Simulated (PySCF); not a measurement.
Computed IR spectrum (relative IR intensity) of a molecule C₃H₈O₂Si. The structure is a stationary point at PBE0-D3(BJ)/def2-SVP. Other conformers were not sampled. All values below come from PBE0-D3(BJ)/def2-SVP run with PySCF. Frequencies are harmonic and unscaled.

ν (cm⁻¹): 247 (w), 310 (m), 371 (m), 412 (w), 538 (m), 664 (w), 762 (w), 811 (m), 855 (vs), 902 (m), 917 (vs), 1008 (w), 1011 (w), 1047 (w), 1175 (s), 1225 (s), 1414 (w), 1474 (vw), 1479 (w), 1687 (w), 2263 (s), 3015 (m), 3094 (w), 3137 (w), 3140 (w), 3923 (m) (against the strongest line: vs over 80 %, s over 45 %, m over 15 %, w over 4 %, vw less)

Q: Which molecule gave these data?
(A) O[C@H]1CO[SiH2]C1
(B) C=C[Si@@H](O)OC
(C) O[Si@H]1CCOC1
(D) CO/C=C/O[SiH3]

A: B, C=C[Si@@H](O)OC
